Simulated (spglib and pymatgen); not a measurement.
Simulated powder pattern, Cu Kα1, λ = 1.54056 Å (kinematic, ideal powder, no thermal factors, no anomalous dispersion; the 14 strongest lines at most, above 1 %, up to 2θ = 90°):

| 2θ (°) | I/Imax (%) |
|---|---|
| 17.44 | 19 |
| 17.64 | 29 |
| 19.01 | 22 |
| 20.14 | 18 |
| 23.11 | 25 |
| 23.26 | 40 |
| 28.44 | 100 |
| 29.99 | 85 |
| 30.33 | 19 |
| 35.21 | 32 |
| 35.34 | 26 |
| 35.72 | 19 |
| 49.83 | 26 |
| 51.99 | 18 |

**Question.** Which structure gives this pattern?
(A) LiEr(WO4)2, P2/c (No. 13), a = 5.0884 Å, b = 5.8890 Å, c = 10.9574 Å, α = γ = 90.00°, β = 113.53°
(B) KEr(WO4)2, C2/c (No. 15), a = 10.9460 Å, b = 10.5530 Å, c = 7.4512 Å, α = γ = 90.00°, β = 130.56°
(C) LiLu(WO4)2, P2/c (No. 13), a = 5.0713 Å, b = 5.8996 Å, c = 10.9453 Å, α = γ = 90.00°, β = 115.25°
(D) ErWBrO4, P-1 (No. 2), a = 6.9312 Å, b = 7.1873 Å, c = 10.7988 Å, α = 102.29°, β = 108.47°, γ = 95.16°

**Answer.** A, LiEr(WO4)2, P2/c (No. 13), a = 5.0884 Å, b = 5.8890 Å, c = 10.9574 Å, α = γ = 90.00°, β = 113.53°

Other candidates: KEr(WO4)2, DFT-relaxed, Materials Project mp-558010; LiLu(WO4)2, DFT-relaxed, Materials Project mp-1190882; ErWBrO4, DFT-relaxed, Materials Project mp-1192576.

The structure is the DFT-relaxed one (GGA, GGA+U or r2SCAN) of Materials Project entry mp-1192111. Analysis: spglib and pymatgen, 0.01 Å.
